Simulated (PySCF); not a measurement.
Gas-phase reaction: 3 SiH3Cl = SiH4 + H3SiSiCl3 + H2

Method: PySCF energies plus ideal-gas RRHO corrections (1 bar). † marks an energy on the PBE0/def2-TZVP geometry and frequencies; other levels use their own. 6-31G* has spherical d functions here. All species are closed-shell singlets. H3SiSiCl3: computed as isolated molecules; such fragments, hydroxides, amides, oligomers or adducts are transient or little studied in the gas.

```tsv
level	ΔH°(298 K), kJ
HF/6-31G*	48
HF/def2-TZVP†	?
M06-2X/def2-TZVP†	1
PBE/def2-SVP	?
PBE0/def2-SVP†	-8
PBE0/def2-TZVP	?
LDA/def2-TZVP†	?
ωB97X-V/def2-TZVP†	-1
```

Problem. Some entries are withheld; supply them.

Solution. 
- HF/def2-TZVP†, ΔH°(298 K), kJ: 47
- PBE/def2-SVP, ΔH°(298 K), kJ: -19
- PBE0/def2-TZVP, ΔH°(298 K), kJ: -4
- LDA/def2-TZVP†, ΔH°(298 K), kJ: -26
